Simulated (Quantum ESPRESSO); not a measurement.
```yaml
crystal:
  lattice:
    - [0.00000, 4.31296, 4.31296]
    - [4.31296, 0.00000, 4.31296]
    - [4.31296, 4.31296, 0.00000]
  atoms:
    - { symbol: Cs, position: [0.25000, 0.25000, 0.25000] }
    - { symbol: Cs, position: [0.75000, 0.75000, 0.75000] }
    - { symbol: Na, position: [0.50000, 0.50000, 0.50000] }
    - { symbol: Al, position: [0.00000, 0.00000, 0.00000] }
    - { symbol: H, position: [0.20876, 0.79124, 0.79124] }
    - { symbol: H, position: [0.79124, 0.20876, 0.20876] }
    - { symbol: H, position: [0.79124, 0.20876, 0.79124] }
    - { symbol: H, position: [0.20876, 0.79124, 0.20876] }
    - { symbol: H, position: [0.79124, 0.79124, 0.20876] }
    - { symbol: H, position: [0.20876, 0.20876, 0.79124] }
```
The geometry is a computed Materials Project entry, not a measured one. It is Cs2NaAlH6 in Fm-3m; whether this form has been observed was not checked. Stability against distortions was not tested.

A lattice sum over point charges, one formal value an element (Cs +1, Na +1, Al +3, H -1), with no Sternheimer factor, costs far less than a self-consistent run. Taken along the main axis of each site's self-consistent tensor, it gives:

```json
[
 {"site": "H (atoms 5, 6, 7, 8, 9, 10)", "V along that axis, point charges (a.u.)": "0.128"}
]
```

Question: How do the values of PBE PAW (JTH datasets; density from pw.x of a modified build of Quantum ESPRESSO, gradients reconstructed from it by a script) compare?

Answer: 
| site | Vzz, PAW (a.u.) | PAW over point charges |
|---|---|---|
| H | 0.053 | 0.4 |
  Cores are frozen. Against all-electron runs on small test molecules, this scheme's |Vzz| missed by −3 to +1 % on H.
